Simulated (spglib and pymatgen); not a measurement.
Film: RbZn4As3, P4/mmm (No. 123), a = b = 4.1501 Å, c = 10.4183 Å, α = β = γ = 90.00°.

Substrate: Si, Fd-3m, origin choice 1 (No. 227), a = b = c = 5.4437 Å, α = β = γ = 90.00°; face (001).

**Question.** Find a small coincidence cell for low-index faces of RbZn4As3 on Si (001), and its misfit.

**Answer.** Several could match; the one computed here: lattice matching after Zur and McGill, cells up to 250 Å², about 3 % in length and 1 % in angle, strain as put on the film; geometry alone, chemistry at the interface ignored.

| film face | film meshes | substrate meshes | area (Å²) | side 1 (Å) | side 2 (Å) | angle (°) | strain 1 (%) | strain 2 (%) |
|---|---|---|---|---|---|---|---|---|
| (001) | 8 | 9 | 133.4 | 11.55 | 11.55 | 90.0 | -1.6 | -1.6 |
| (100) | none | – | – | – | – | – | – | – |
| (110) | none | – | – | – | – | – | – | – |
| (101) | 4 | 12 | 177.8 | 10.89 | 16.33 | 90.0 | -2.9 | -1.6 |

Si: The structure is the DFT-relaxed one (GGA, GGA+U or r2SCAN) of Materials Project entry mp-149.

Structure: Materials Project mp-975144, relaxed with DFT. (spglib and pymatgen; tolerance 0.01 Å.)
